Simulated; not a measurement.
Calculation: PBE (plane waves, PAW).

Input of a path-integral MD segment:

Input for a build of the program from before 0.2:
```yaml
crystal:
  lattice:
    - [11.44, 0.0, 0.0]
    - [0.0, 11.44, 0.0]
    - [0.0, 0.0, 11.44]
  atoms:
    - { symbol: Li, position_ang: [1.68887621, 4.35709174, 4.43014938] }
    - { symbol: Li, position_ang: [1.73163867, 1.29270295, 4.08982956] }
    - { symbol: S, position_ang: [0.13825515, -0.217626, 0.03261892] }
    - { symbol: Li, position_ang: [1.81905322, 1.60446818, 1.4997299] }
    - { symbol: Li, position_ang: [1.75478694, 4.40580143, 1.23800547] }
    - { symbol: S, position_ang: [0.08353669, 2.76368054, 2.79968676] }
    - { symbol: Li, position_ang: [4.76083055, 4.22333935, 1.15862973] }
    - { symbol: Li, position_ang: [4.53188368, 1.38140081, 1.26386791] }
    - { symbol: S, position_ang: [3.03666688, -0.08589591, 2.70851057] }
    - { symbol: Li, position_ang: [4.30522109, 1.0758447, 4.20370117] }
    - { symbol: Li, position_ang: [4.51170524, 4.11381578, 4.53305067] }
    - { symbol: S, position_ang: [3.26684015, 2.86430985, -0.20112562] }
    - { symbol: Li, position_ang: [1.38231727, 4.2470435, 9.82531981] }
    - { symbol: Li, position_ang: [1.54945309, 0.95955819, 9.74298528] }
    - { symbol: S, position_ang: [0.22296225, 0.00725926, 5.80306643] }
    - { symbol: Li, position_ang: [1.65934359, 1.26205078, 7.15675618] }
    - { symbol: Li, position_ang: [1.61386598, 3.9474375, 7.39386296] }
    - { symbol: S, position_ang: [0.2208111, 2.67433639, 8.73320655] }
    - { symbol: Li, position_ang: [4.5104445, 4.10783275, 7.11706445] }
    - { symbol: Li, position_ang: [4.31527658, 1.10117391, 7.14197542] }
    - { symbol: S, position_ang: [2.92649361, -0.34271601, 8.61306729] }
    - { symbol: Li, position_ang: [4.28765797, 1.18980621, 9.75249964] }
    - { symbol: Li, position_ang: [4.2872874, 4.51680916, 9.92483335] }
    - { symbol: S, position_ang: [2.89570914, 2.85418518, 5.67138222] }
    - { symbol: Li, position_ang: [1.65191093, 9.99012392, 4.31921409] }
    - { symbol: Li, position_ang: [1.48800725, 7.11075038, 4.09603994] }
    - { symbol: S, position_ang: [0.17533957, 5.76185849, -0.24933638] }
    - { symbol: Li, position_ang: [1.44610824, 7.39228732, 1.07993762] }
    - { symbol: Li, position_ang: [1.75390929, 10.12333592, 1.14527405] }
    - { symbol: S, position_ang: [0.2270928, 8.39884117, 2.81561666] }
    - { symbol: Li, position_ang: [4.62579095, 9.83475991, 1.57428916] }
    - { symbol: Li, position_ang: [4.32476037, 7.12829781, 1.56140742] }
    - { symbol: S, position_ang: [3.29466116, 5.76268784, 2.85123194] }
    - { symbol: Li, position_ang: [4.40859762, 7.24190182, 4.54723154] }
    - { symbol: Li, position_ang: [4.55753381, 9.78974646, 4.52428341] }
    - { symbol: S, position_ang: [3.22171174, 8.48649007, -0.07788785] }
    - { symbol: Li, position_ang: [1.71553341, 9.58423074, 9.98846882] }
    - { symbol: Li, position_ang: [1.52195721, 6.90799802, 9.53842827] }
    - { symbol: S, position_ang: [0.29673357, 5.65885767, 5.73278143] }
    - { symbol: Li, position_ang: [1.73175489, 7.24223289, 7.07680792] }
    - { symbol: Li, position_ang: [1.56622474, 9.84956116, 7.08325946] }
    - { symbol: S, position_ang: [0.16797095, 8.52086582, 8.61338755] }
    - { symbol: Li, position_ang: [4.44674953, 9.82814418, 6.99417356] }
    - { symbol: Li, position_ang: [4.48179279, 7.11386036, 7.29321997] }
    - { symbol: S, position_ang: [2.89221836, 5.83659143, 8.31558512] }
    - { symbol: Li, position_ang: [4.50586744, 7.06403443, 10.03557606] }
    - { symbol: Li, position_ang: [4.58680815, 9.68197717, 10.12268068] }
    - { symbol: S, position_ang: [3.13333509, 8.48659092, 5.74548404] }
    - { symbol: Li, position_ang: [7.28910546, 4.16480882, 4.3439075] }
    - { symbol: Li, position_ang: [7.42599466, 1.39391937, 4.27500354] }
    - { symbol: S, position_ang: [5.86869791, -0.14327381, 0.1549893] }
    - { symbol: Li, position_ang: [7.51320183, 1.4009786, 1.03345568] }
    - { symbol: Li, position_ang: [7.24956999, 4.17493587, 1.75159575] }
    - { symbol: S, position_ang: [5.8158936, 2.73412812, 3.02069796] }
    - { symbol: Li, position_ang: [9.94896533, 3.98937166, 1.24229511] }
    - { symbol: Li, position_ang: [10.26295274, 1.25215325, 1.46858783] }
    - { symbol: S, position_ang: [8.79046555, 0.09151417, 2.95085149] }
    - { symbol: Li, position_ang: [9.96235399, 1.42062519, 4.27341739] }
    - { symbol: Li, position_ang: [10.41534419, 4.18329087, 4.36583153] }
    - { symbol: S, position_ang: [8.7017881, 2.60360908, -0.3819684] }
    - { symbol: Li, position_ang: [7.37110978, 4.39762603, 10.10553701] }
    - { symbol: Li, position_ang: [7.14530107, 1.20153255, 9.9002703] }
    - { symbol: S, position_ang: [5.84894064, 0.06098085, 5.63208327] }
    - { symbol: Li, position_ang: [7.29217841, 1.23995119, 7.24819443] }
    - { symbol: Li, position_ang: [7.35297066, 4.19743056, 7.2818865] }
    - { symbol: S, position_ang: [5.71958824, 2.63722554, 8.32264489] }
    - { symbol: Li, position_ang: [10.34197239, 4.24944728, 7.1376054] }
    - { symbol: Li, position_ang: [9.97460635, 1.33510488, 7.27308034] }
    - { symbol: S, position_ang: [8.81413024, -0.10863118, 8.54068975] }
    - { symbol: Li, position_ang: [10.00549625, 1.296868, 9.90967737] }
    - { symbol: Li, position_ang: [10.14337874, 4.21503434, 9.79948033] }
    - { symbol: S, position_ang: [8.69301474, 2.75867117, 5.75362689] }
    - { symbol: Li, position_ang: [7.38487661, 10.13646858, 4.39119507] }
    - { symbol: Li, position_ang: [7.33917275, 7.05959398, 4.21130806] }
    - { symbol: S, position_ang: [5.76119861, 5.7291663, -0.18863045] }
    - { symbol: Li, position_ang: [7.21660652, 6.94639182, 0.97632915] }
    - { symbol: Li, position_ang: [7.39875193, 9.76093487, 1.50700645] }
    - { symbol: S, position_ang: [5.87633164, 8.64352453, 3.15986636] }
    - { symbol: Li, position_ang: [10.31988391, 9.82964705, 1.68546611] }
    - { symbol: Li, position_ang: [10.00239911, 6.93962847, 1.39769776] }
    - { symbol: S, position_ang: [8.82763996, 5.52522811, 2.74338955] }
    - { symbol: Li, position_ang: [10.272264, 6.93015994, 4.14151529] }
    - { symbol: Li, position_ang: [10.27288493, 10.10063016, 4.43403477] }
    - { symbol: S, position_ang: [8.72737024, 8.43820016, 0.2802269] }
    - { symbol: Li, position_ang: [6.8282459, 9.59707747, 10.17364878] }
    - { symbol: Li, position_ang: [7.63785846, 7.16968071, 9.63372284] }
    - { symbol: S, position_ang: [6.01674746, 5.85145696, 5.77387996] }
    - { symbol: Li, position_ang: [7.54114574, 7.19679295, 7.05186548] }
    - { symbol: Li, position_ang: [7.53104129, 9.62451486, 7.40286358] }
    - { symbol: S, position_ang: [5.96007986, 8.56140061, 8.43999793] }
    - { symbol: Li, position_ang: [10.4755713, 10.21856853, 7.22563693] }
    - { symbol: Li, position_ang: [10.2542605, 7.11461886, 7.04466131] }
    - { symbol: S, position_ang: [8.71573864, 5.66328701, 8.35888061] }
    - { symbol: Li, position_ang: [10.49355385, 7.23874852, 9.91548374] }
    - { symbol: Li, position_ang: [9.99443709, 9.76069434, 10.01712434] }
    - { symbol: S, position_ang: [9.10481999, 8.59167307, 5.5829228] }
kpoints:
  mp_grid: { grid: [1, 1, 1] }
basis:
  ecutwfc: 420
  ecutrho_ratio: 4
  xc_grid: 2
hamiltonian:
  xc: pbe
  pseudopotentials: { kind: paw }
scf:
  occupations: { method: fermi_dirac, width: 0.0517 }
  n_bands: 210
  lower_state_search: "off"
md:
  timestep: 2.0
  n_steps: 134
  ensemble: nvt_langevin
  temperature: 600.0
  friction: 0.0144
  initial_velocities: maxwell_boltzmann
  seed: 564180
  beads: auto
  quantum_up_to: 480.0
output:
  stress: true
```

Lines of its output, one a step:

```
3 beads hold the quantum spread of springs up to 480 cm⁻¹ to 0.98 % (root mean square; 2.2 % at the most)
md step     0: t =     0.00 fs  T =   593.7 K  F+E_penalty+E_count = -42087.32130997 eV  E_kin = 7.367820 eV  of the centre of 3 beads  E_kin of the nuclei = 7.445376 eV  beads 0.0000 Å about it  conserved = -42065.26086625 eV  P_inst = 2.1103 GPa  (6 SCF iter…
md step     1: t =     2.00 fs  T =   575.5 K  F+E_penalty+E_count = -42087.25694339 eV  E_kin = 7.141520 eV  of the centre of 3 beads  E_kin of the nuclei = 7.455135 eV  beads 0.0078 Å about it  conserved = -42065.25933107 eV  P_inst = 2.1365 GPa  (18 SCF ite…
md step     2: t =     4.00 fs  T =   604.6 K  F+E_penalty+E_count = -42087.15607610 eV  E_kin = 7.501983 eV  of the centre of 3 beads  E_kin of the nuclei = 7.481158 eV  beads 0.0149 Å about it  conserved = -42065.26118397 eV  P_inst = 2.1700 GPa  (18 SCF ite…
md step     3: t =     6.00 fs  T =   618.3 K  F+E_penalty+E_count = -42087.03855511 eV  E_kin = 7.673028 eV  of the centre of 3 beads  E_kin of the nuclei = 7.518005 eV  beads 0.0213 Å about it  conserved = -42065.26138841 eV  P_inst = 2.2078 GPa  (18 SCF ite…
md step     4: t =     8.00 fs  T =   619.3 K  F+E_penalty+E_count = -42086.94156864 eV  E_kin = 7.685099 eV  of the centre of 3 beads  E_kin of the nuclei = 7.558203 eV  beads 0.0266 Å about it  conserved = -42065.26027454 eV  P_inst = 2.2379 GPa  (18 SCF ite…
md step     5: t =    10.00 fs  T =   589.5 K  F+E_penalty+E_count = -42086.85680334 eV  E_kin = 7.315236 eV  of the centre of 3 beads  E_kin of the nuclei = 7.596342 eV  beads 0.0305 Å about it  conserved = -42065.25823133 eV  P_inst = 2.2589 GPa  (18 SCF ite…
md step     6: t =    12.00 fs  T =   588.9 K  F+E_penalty+E_count = -42086.80302840 eV  E_kin = 7.307172 eV  of the centre of 3 beads  E_kin of the nuclei = 7.632789 eV  beads 0.0335 Å about it  conserved = -42065.25864729 eV  P_inst = 2.2639 GPa  (18 SCF ite…
md step     7: t =    14.00 fs  T =   609.5 K  F+E_penalty+E_count = -42086.79237961 eV  E_kin = 7.563195 eV  of the centre of 3 beads  E_kin of the nuclei = 7.662881 eV  beads 0.0361 Å about it  conserved = -42065.26057495 eV  P_inst = 2.2533 GPa  (19 SCF ite…
md step     8: t =    16.00 fs  T =   607.4 K  F+E_penalty+E_count = -42086.84879583 eV  E_kin = 7.537278 eV  of the centre of 3 beads  E_kin of the nuclei = 7.690461 eV  beads 0.0381 Å about it  conserved = -42065.26150865 eV  P_inst = 2.2285 GPa  (20 SCF ite…
md step     9: t =    18.00 fs  T =   616.4 K  F+E_penalty+E_count = -42086.96612288 eV  E_kin = 7.649089 eV  of the centre of 3 beads  E_kin of the nuclei = 7.712379 eV  beads 0.0396 Å about it  conserved = -42065.26097843 eV  P_inst = 2.1918 GPa  (20 SCF ite…
md step    10: t =    20.00 fs  T =   609.5 K  F+E_penalty+E_count = -42087.10355490 eV  E_kin = 7.563628 eV  of the centre of 3 beads  E_kin of the nuclei = 7.723342 eV  beads 0.0406 Å about it  conserved = -42065.26211278 eV  P_inst = 2.1495 GPa  (20 SCF ite…
md step    11: t =    22.00 fs  T =   601.0 K  F+E_penalty+E_count = -42087.23794289 eV  E_kin = 7.458321 eV  of the centre of 3 beads  E_kin of the nuclei = 7.732998 eV  beads 0.0414 Å about it  conserved = -42065.26122631 eV  P_inst = 2.1039 GPa  (19 SCF ite…
md step    12: t =    24.00 fs  T =   602.9 K  F+E_penalty+E_count = -42087.36432504 eV  E_kin = 7.481713 eV  of the centre of 3 beads  E_kin of the nuclei = 7.753449 eV  beads 0.0423 Å about it  conserved = -42065.26097720 eV  P_inst = 2.0609 GPa  (19 SCF ite…
md step    13: t =    26.00 fs  T =   599.0 K  F+E_penalty+E_count = -42087.48925540 eV  E_kin = 7.433363 eV  of the centre of 3 beads  E_kin of the nuclei = 7.779282 eV  beads 0.0435 Å about it  conserved = -42065.25952921 eV  P_inst = 2.0215 GPa  (18 SCF ite…
md step    14: t =    28.00 fs  T =   602.2 K  F+E_penalty+E_count = -42087.62415670 eV  E_kin = 7.472362 eV  of the centre of 3 beads  E_kin of the nuclei = 7.796806 eV  beads 0.0443 Å about it  conserved = -42065.25866002 eV  P_inst = 1.9808 GPa  (18 SCF ite…
md step    15: t =    30.00 fs  T =   590.3 K  F+E_penalty+E_count = -42087.76945278 eV  E_kin = 7.324675 eV  of the centre of 3 beads  E_kin of the nuclei = 7.807430 eV  beads 0.0450 Å about it  conserved = -42065.25811626 eV  P_inst = 1.9358 GPa  (18 SCF ite…
md step    16: t =    32.00 fs  T =   619.8 K  F+E_penalty+E_count = -42087.94288145 eV  E_kin = 7.690733 eV  of the centre of 3 beads  E_kin of the nuclei = 7.812297 eV  beads 0.0455 Å about it  conserved = -42065.26079767 eV  P_inst = 1.8815 GPa  (18 SCF ite…
md step    17: t =    34.00 fs  T =   626.7 K  F+E_penalty+E_count = -42088.11848687 eV  E_kin = 7.776696 eV  of the centre of 3 beads  E_kin of the nuclei = 7.809408 eV  beads 0.0456 Å about it  conserved = -42065.26220737 eV  P_inst = 1.8250 GPa  (18 SCF ite…
md step    18: t =    36.00 fs  T =   611.1 K  F+E_penalty+E_count = -42088.25275323 eV  E_kin = 7.583730 eV  of the centre of 3 beads  E_kin of the nuclei = 7.807808 eV  beads 0.0458 Å about it  conserved = -42065.26075593 eV  P_inst = 1.7762 GPa  (18 SCF ite…
md step    19: t =    38.00 fs  T =   621.0 K  F+E_penalty+E_count = -42088.33816257 eV  E_kin = 7.706182 eV  of the centre of 3 beads  E_kin of the nuclei = 7.809072 eV  beads 0.0463 Å about it  conserved = -42065.26084604 eV  P_inst = 1.7360 GPa  (18 SCF ite…
md step    20: t =    40.00 fs  T =   630.7 K  F+E_penalty+E_count = -42088.38039431 eV  E_kin = 7.826650 eV  of the centre of 3 beads  E_kin of the nuclei = 7.807247 eV  beads 0.0467 Å about it  conserved = -42065.26166652 eV  P_inst = 1.7031 GPa  (19 SCF ite…
md step    21: t =    42.00 fs  T =   603.1 K  F+E_penalty+E_count = -42088.38265429 eV  E_kin = 7.483531 eV  of the centre of 3 beads  E_kin of the nuclei = 7.802865 eV  beads 0.0468 Å about it  conserved = -42065.26103338 eV  P_inst = 1.6830 GPa  (20 SCF ite…
md step    22: t =    44.00 fs  T =   630.7 K  F+E_penalty+E_count = -42088.35589924 eV  E_kin = 7.826383 eV  of the centre of 3 beads  E_kin of the nuclei = 7.797843 eV  beads 0.0468 Å about it  conserved = -42065.26017900 eV  P_inst = 1.6758 GPa  (21 SCF ite…
md step    23: t =    46.00 fs  T =   637.5 K  F+E_penalty+E_count = -42088.32108531 eV  E_kin = 7.910530 eV  of the centre of 3 beads  E_kin of the nuclei = 7.788667 eV  beads 0.0464 Å about it  conserved = -42065.26106362 eV  P_inst = 1.6755 GPa  (20 SCF ite…
md step    24: t =    48.00 fs  T =   634.2 K  F+E_penalty+E_count = -42088.26951865 eV  E_kin = 7.870086 eV  of the centre of 3 beads  E_kin of the nuclei = 7.782687 eV  beads 0.0460 Å about it  conserved = -42065.26025276 eV  P_inst = 1.6856 GPa  (19 SCF ite…
md step    25: t =    50.00 fs  T =   630.0 K  F+E_penalty+E_count = -42088.20077961 eV  E_kin = 7.817169 eV  of the centre of 3 beads  E_kin of the nuclei = 7.786653 eV  beads 0.0458 Å about it  conserved = -42065.25968183 eV  P_inst = 1.7034 GPa  (19 SCF ite…
md step    26: t =    52.00 fs  T =   615.1 K  F+E_penalty+E_count = -42088.13824715 eV  E_kin = 7.632303 eV  of the centre of 3 beads  E_kin of the nuclei = 7.791596 eV  beads 0.0456 Å about it  conserved = -42065.25900252 eV  P_inst = 1.7186 GPa  (18 SCF ite…
md step    27: t =    54.00 fs  T =   599.1 K  F+E_penalty+E_count = -42088.09248976 eV  E_kin = 7.434493 eV  of the centre of 3 beads  E_kin of the nuclei = 7.792135 eV  beads 0.0454 Å about it  conserved = -42065.25738204 eV  P_inst = 1.7273 GPa  (18 SCF ite…
md step    28: t =    56.00 fs  T =   588.6 K  F+E_penalty+E_count = -42088.09201099 eV  E_kin = 7.304236 eV  of the centre of 3 beads  E_kin of the nuclei = 7.791819 eV  beads 0.0455 Å about it  conserved = -42065.25648009 eV  P_inst = 1.7319 GPa  (18 SCF ite…
md step    29: t =    58.00 fs  T =   580.1 K  F+E_penalty+E_count = -42088.13186163 eV  E_kin = 7.198057 eV  of the centre of 3 beads  E_kin of the nuclei = 7.795478 eV  beads 0.0457 Å about it  conserved = -42065.25647581 eV  P_inst = 1.7365 GPa  (18 SCF ite…
md step    30: t =    60.00 fs  T =   573.0 K  F+E_penalty+E_count = -42088.17544360 eV  E_kin = 7.110935 eV  of the centre of 3 beads  E_kin of the nuclei = 7.803169 eV  beads 0.0461 Å about it  conserved = -42065.25591182 eV  P_inst = 1.7418 GPa  (18 SCF ite…
md step    31: t =    62.00 fs  T =   581.2 K  F+E_penalty+E_count = -42088.23646083 eV  E_kin = 7.211599 eV  of the centre of 3 beads  E_kin of the nuclei = 7.804381 eV  beads 0.0462 Å about it  conserved = -42065.25605560 eV  P_inst = 1.7427 GPa  (18 SCF ite…
md step    32: t =    64.00 fs  T =   571.9 K  F+E_penalty+E_count = -42088.32843386 eV  E_kin = 7.096696 eV  of the centre of 3 beads  E_kin of the nuclei = 7.794481 eV  beads 0.0459 Å about it  conserved = -42065.25798070 eV  P_inst = 1.7365 GPa  (18 SCF ite…
md step    33: t =    66.00 fs  T =   580.8 K  F+E_penalty+E_count = -42088.41516845 eV  E_kin = 7.207398 eV  of the centre of 3 beads  E_kin of the nuclei = 7.789957 eV  beads 0.0461 Å about it  conserved = -42065.26001125 eV  P_inst = 1.7318 GPa  (18 SCF ite…
md step    34: t =
```
